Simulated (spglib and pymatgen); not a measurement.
## ErIn5Rh: a form to analyse

```cif
data_ErIn5Rh
_chemical_formula_sum 'Er1 In5 Rh1'
_space_group_name_H-M_alt 'P4/mmm'
_space_group_IT_number 123
_space_group_name_Hall '-P 4 2'
_cell_length_a 4.62376
_cell_length_b 4.62376
_cell_length_c 7.39714
_cell_angle_alpha 90.000
_cell_angle_beta 90.000
_cell_angle_gamma 90.000
loop_
_atom_site_label
_atom_site_type_symbol
_atom_site_symmetry_multiplicity
_atom_site_Wyckoff_symbol
_atom_site_fract_x
_atom_site_fract_y
_atom_site_fract_z
_atom_site_occupancy
Er1 Er 1 a 0.00000 0.00000 0.00000 1
In1 In 4 i 0.00000 0.50000 0.29938 1
In2 In 1 c 0.50000 0.50000 0.00000 1
Rh1 Rh 1 b 0.00000 0.00000 0.50000 1
```

**Question.** Compute the powder pattern for Cu Kα radiation (λ = 1.54184 Å).

**Answer.** Simulated powder pattern, Cu Kα, λ = 1.54184 Å (kinematic, ideal powder, no thermal factors, no anomalous dispersion; the 30 strongest lines at most, above 1 %, up to 2θ = 90°):

| 2θ (°) | d (Å) | I/Imax (%) | hkl |
|---|---|---|---|
| 19.20 | 4.624 | 10 | (100) |
| 22.68 | 3.921 | 2.0 | (101) |
| 27.28 | 3.269 | 1.1 | (110) |
| 29.88 | 2.990 | 30 | (111) |
| 30.96 | 2.888 | 6.6 | (102) |
| 36.44 | 2.466 | 13 | (003) |
| 36.69 | 2.450 | 100 | (112) |
| 38.96 | 2.312 | 52 | (200) |
| 43.78 | 2.068 | 2.6 | (210) |
| 46.11 | 1.969 | 3.2 | (113) |
| 49.27 | 1.849 | 5.3 | (004) |
| 50.57 | 1.805 | 3.4 | (212) |
| 53.36 | 1.717 | 1.4 | (104) |
| 54.40 | 1.687 | 16 | (203) |
| 56.27 | 1.635 | 17 | (220) |
| 57.23 | 1.610 | 2.6 | (114) |
| 64.53 | 1.444 | 9.2 | (204) |
| 65.02 | 1.434 | 6.5 | (311) |
| 68.01 | 1.378 | 1.4 | (214) |
| 68.92 | 1.362 | 7.9 | (223) |
| 69.08 | 1.360 | 30 | (312) |
| 69.77 | 1.348 | 10 | (115) |
| 75.61 | 1.258 | 1.3 | (313) |
| 76.44 | 1.246 | 1.4 | (205) |
| 77.41 | 1.233 | 1.3 | (006) |
| 78.02 | 1.225 | 5.3 | (224) |
| 83.66 | 1.156 | 5.5 | (400) |
| 83.87 | 1.154 | 1.0 | (116) |
| 84.47 | 1.147 | 1.8 | (314) |

The structure is the DFT-relaxed one (GGA, GGA+U or r2SCAN) of Materials Project entry mp-1206255. Analysis: spglib and pymatgen, 0.01 Å.
